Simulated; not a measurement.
# Transmission past a defect: armchair graphene nanoribbon (N = 6, H edges), divacancy of C and C, part 2 of 4

Aim: how much does this defect scatter, and at which energies?

DFT PBE, plane waves, PAW; relaxation of a wire's period (the session's first sound run).

So far. Step 2 (The relaxed wire): The cell's length comes to 4.312 Å with spin left out.

### Step 3. The perfect wire

This step: DFT PBE, plane waves, PAW; channels and complex bands of a perfect wire.

At the relaxed period the Bloch states of the perfect wire are found at each energy: those that move forward count the open channels, and those that decay describe how a disturbance dies away inside the wire itself. An energy step of 0.035 eV is under the 0.039 eV that the program asks for its thermal average at 300 K.

File input.yaml:

```yaml
crystal:
  lattice:
    - [15.002, 0.0, 0.0]
    - [0.0, 7.0, 0.0]
    - [0.0, 0.0, 4.3118171756]
  atoms:
    - { symbol: C, position: [0.296865116, 0.5, 0.007077224] }
    - { symbol: C, position: [0.458616958, 0.5, 0.000435019] }
    - { symbol: C, position: [0.623195498, 0.5, 0.998311204] }
    - { symbol: C, position: [0.296865116, 0.5, 0.326256109] }
    - { symbol: C, position: [0.458616958, 0.5, 0.332898314] }
    - { symbol: C, position: [0.623195498, 0.5, 0.33502213] }
    - { symbol: H, position: [0.767085672, 0.5, 0.38817803] }
    - { symbol: H, position: [0.232914328, 0.5, 0.445155303] }
    - { symbol: C, position: [0.376804502, 0.5, 0.498311204] }
    - { symbol: C, position: [0.541383042, 0.5, 0.500435019] }
    - { symbol: C, position: [0.703134884, 0.5, 0.507077224] }
    - { symbol: C, position: [0.376804502, 0.5, 0.83502213] }
    - { symbol: C, position: [0.541383042, 0.5, 0.832898314] }
    - { symbol: C, position: [0.703134884, 0.5, 0.826256109] }
    - { symbol: H, position: [0.232914328, 0.5, 0.88817803] }
    - { symbol: H, position: [0.767085672, 0.5, 0.945155303] }
kpoints:
  mp_grid: { grid: [1, 1, 19] }
scf:
  occupations: { method: fermi_dirac, width: 0.05 }
hamiltonian:
  xc: pbe
output:
  transmission:
    e_range: [-1.26, 1.26]
    de: 0.035
    kmesh: [1, 1]
    reduced_basis: true
    leads: [[0, 0]]
basis:
  ecutwfc: "350 eV"
```

Run with:

```console
dft run input.yaml --threads 4 --pin off --max-ram 16384MiB --backend cpu --events-out ev --progress --plain --runs-dir out
```

Numbers of over 12 decimals in the logs are rounded to 6 here.

The log of the run:

```text
Warning: basis.ecutwfc = 350 eV is below the records' recommended 420 eV, and the density's cutoff is lower with it unless basis.ecutrho_ratio is high enough to keep the records' density cutoff: compare with a run at a higher cutoff
[...]
Crystal: 16 atoms, lattice volume = 452.801 Å³
Basis set: ecut = 350 eV, 6745 PW (Γ)
Bands: 42, of which v1, the nominal top of the filled ones, is band 26 counted from 1 (25 counted from 0)
Symmetry: 8 space group operations
[...]
k-points: 10 of 19
[...]
SCF iter   1: F=—  HF=-3074.216699 eV  |F-HF|=—  |Δ(HF+E_count)|=         —  Δρ=2.85e-3  dr2=1.03e-1  ethr=1.77e-3  ⟨swp⟩=9.7  Hψ=2523  notcnv=0  defer=51
[...]
SCF iter   7: F=-3074.200172 eV  HF=-3074.200172 eV  |F-HF|=4.19e-8  |Δ(HF+E_count)|=   6.94e-7  Δρ=3.90e-6  dr2=4.03e-8  ethr=1.92e-10  ⟨swp⟩=18.5  Hψ=2780  notcnv=0
SCF 1 converged in 7 iterations: F = -3074.200172 eV  dr2 = 4.03e-8
[...]
transmission: 8 of 8 steps passed
Second SCF, for the conductance: iteration 1, dr2 6.153e-8 eV
Second SCF, for the conductance: iteration 2, dr2 1.789e-8 eV
Second SCF, for the conductance: iteration 3, dr2 3.442e-9 eV
transmission: 8 of 8 steps passed
SCF converged after 7 iterations
Free energy (F): -3074.200172 eV
[...]
Internal energy: -3074.200170 eV  (E = F + TS)
E sigma→0 (E₀):  -3074.200171 eV
Entropy (-TS):   -0.000002 eV (-0.000 meV/atom)
Fermi energy:    -1.152799 eV
[...]
--- Band table (eV; the first three rows and the last of 10) ---
  k-point 0: bands = [... 22 lower, -4.5078, -3.0468, -2.7480, -1.7089, -0.5966, 0.4210, 0.5660, 1.5544, ... 12 higher]
  k-point 1: bands = [... 22 lower, -4.5435, -3.1549, -2.7581, -1.8990, -0.4083, 0.5471, 0.5570, 1.5758, ... 12 higher]
  k-point 2: bands = [... 22 lower, -4.6462, -3.4386, -2.7915, -2.2884, -0.0201, 0.5337, 0.8866, 1.6400, ... 12 higher]
  k-point 9: bands = [... 22 lower, -5.5311, -5.2154, -3.9654, -3.7686, 1.0297, 1.2587, 3.0878, 3.2722, ... 12 higher]
--- Transmission ---
  basis      : 769 plane waves across, 8 finite elements along
  points     : 1, standing for a mesh of 1 x 1
  filling    : by a second SCF (3 iterations) under fermi_dirac of width 0.025852 eV on a mesh of 1 x 1 x 47, whose Fermi level is -1.152973 eV
  energies   : 73 from -1.260000 to 1.260000 eV about the Fermi level, 0.035000 eV apart; the leads are filled to 0.000000 eV, and channels, transmission and decay are at 0.000000 eV
  crystal 0  : C12H4, at the sites [0, 0], period 4.3118 Å: whole cells are its period
    offset         : up to 0.0000 Å between an atom of the period and one for which it stands
    filled         : 9.1 meV over the level at which it is neutral
    channels       : 0.000000e0 a spin
    conductance    : 6.9145e4 S/m² at 300 K; may be off by some 0.0 % by where its bands' edges are placed, 5.8 % from the distance to neutral
    slowest decay  : 0.0857 /Å at (0.0000, 0.0000)
```

Wall time 29 min (4 threads of Arm Neoverse N1, shared host); peak memory 5.4 GiB; 1.7 h of CPU time.

This step gave:

```yaml
channels_at_the_energy_nearest_the_fermi_level_one_spin: 0
conductance_of_the_lead_as_this_run_defines_it: 9.37e-10 G₀
slowest_decay_in_the_lead_at_the_energy_nearest_the_fermi_level: 0.0857 Å⁻¹
band_gap: 1.112 eV
```

Table of open channels of the lead, one spin by energy, zero at the Fermi level:

energy (eV), open channels of the lead, one spin and a bar:
```
    -1.26       1.00 ##############################
    -1.19       1.00 ##############################
    -1.12       1.00 ##############################
    -1.05       1.00 ##############################
    -0.98       1.00 ##############################
    -0.91       1.00 ##############################
    -0.84       1.00 ##############################
    -0.77       1.00 ##############################
    -0.70       1.00 ##############################
    -0.63       1.00 ##############################
    -0.59       1.00 ##############################
    -0.53       0.00 
    -0.46       0.00 
    -0.39       0.00 
    -0.32       0.00 
    -0.24       0.00 
    -0.17       0.00 
    -0.10       0.00 
    -0.04       0.00 
     0.00       0.00 
     0.04       0.00 
     0.10       0.00 
     0.17       0.00 
     0.24       0.00 
     0.32       0.00 
     0.39       0.00 
     0.46       0.00 
     0.53       0.00 
     0.59       1.00 ##############################
     0.63       1.00 ##############################
     0.70       1.00 ##############################
     0.77       1.00 ##############################
     0.84       1.00 ##############################
     0.91       1.00 ##############################
     0.98       1.00 ##############################
     1.05       1.00 ##############################
     1.12       1.00 ##############################
     1.19       1.00 ##############################
     1.26       1.00 ##############################
```

The slowest values at each energy, most degenerate partners merged, listed up to 1.5 1/Å. Im kz of the slowest decaying states against energy, zero at the Fermi level:

```
energy (eV)  decay 1 (Å⁻¹)  decay 2 (Å⁻¹)  decay 3 (Å⁻¹)  decay 4 (Å⁻¹)
      -1.26          0.164          0.465          0.475          0.477
      -1.16          0.173          0.470          0.481          0.489
      -1.05          0.180          0.474          0.487          0.498
      -0.94          0.186          0.478          0.493          0.504
      -0.84          0.192          0.482          0.498          0.508
      -0.77          0.194          0.485          0.502          0.510
      -0.67          0.198          0.488          0.506          0.512
      -0.56         0.0125          0.201          0.492          0.510
      -0.46         0.0514          0.203          0.495          0.510
      -0.35         0.0678          0.204          0.497          0.508
      -0.24         0.0777          0.204          0.500          0.504
      -0.14         0.0833          0.204          0.500          0.502
      -0.04         0.0856          0.203          0.494          0.504
       0.00         0.0857          0.202          0.492          0.505
       0.04         0.0855          0.202          0.490          0.506
       0.14         0.0826          0.199          0.482          0.508
       0.24         0.0763          0.196          0.474          0.509
       0.35         0.0656          0.193          0.464          0.510
       0.46         0.0475          0.188          0.454          0.512
       0.56          0.182          0.442          0.512          0.535
       0.67          0.176          0.429          0.513          0.536
       0.77          0.168          0.414          0.514          0.536
       0.84          0.163          0.403          0.514          0.536
       0.94          0.153          0.385          0.514          0.536
       1.05          0.142          0.364          0.514          0.535
       1.16          0.128          0.340          0.514          0.534
       1.26          0.112          0.311          0.513          0.533
```

By hand: a barrier of this wire, of length L, would pass T ∝ exp(−2κL) at this energy; with κ = 0.0857 Å⁻¹ one decade takes ln 10 / (2κ) = 13.4 Å.

At the computed energy nearest the Fermi level there are 0 channels a spin, and the thermal average gives 9.4e-10 G₀; the gap is 1.11 eV.

[end of part 2 of 4]

[Logs are printed without paths, hosts, clocks, repeated set-up lines and the standing remarks that a program may print on its own settings, such as how far it seeks lower states.]

[Hosts, paths, dates, database ids (printed as entryN), source tags and the programs' standing remarks are cut or masked in the printed files.]
